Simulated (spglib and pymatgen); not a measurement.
HoAl$_{2}$ in Fd-3m

Space group Fd-3m, origin choice 1 (No. 227); a = b = c = 7.803 Å, α = β = γ = 90.00°

| atom | site | symmetry | x | y | z |
|---|---|---|---|---|---|
| Ho | 8a | -43m | 0.0000 | 0.0000 | 0.0000 |
| Al | 16d | .-3m | 0.6250 | 0.6250 | 0.6250 |

**Question.** Expand the sites to the full conventional cell.

**Answer.** 24 atoms, in fractional coordinates:

```tsv
atom	x	y	z
Ho	0.0000	0.0000	0.0000
Ho	0.0000	0.5000	0.5000
Ho	0.2500	0.2500	0.2500
Ho	0.2500	0.7500	0.7500
Ho	0.5000	0.0000	0.5000
Ho	0.5000	0.5000	0.0000
Ho	0.7500	0.2500	0.7500
Ho	0.7500	0.7500	0.2500
Al	0.1250	0.1250	0.6250
Al	0.1250	0.3750	0.8750
Al	0.1250	0.6250	0.1250
Al	0.1250	0.8750	0.3750
Al	0.3750	0.1250	0.8750
Al	0.3750	0.3750	0.6250
Al	0.3750	0.6250	0.3750
Al	0.3750	0.8750	0.1250
Al	0.6250	0.1250	0.1250
Al	0.6250	0.3750	0.3750
Al	0.6250	0.6250	0.6250
Al	0.6250	0.8750	0.8750
Al	0.8750	0.1250	0.3750
Al	0.8750	0.3750	0.1250
Al	0.8750	0.6250	0.8750
Al	0.8750	0.8750	0.6250
```

The structure is the DFT-relaxed one (GGA, GGA+U or r2SCAN) of Materials Project entry mp-391. (spglib and pymatgen; tolerance 0.01 Å.)
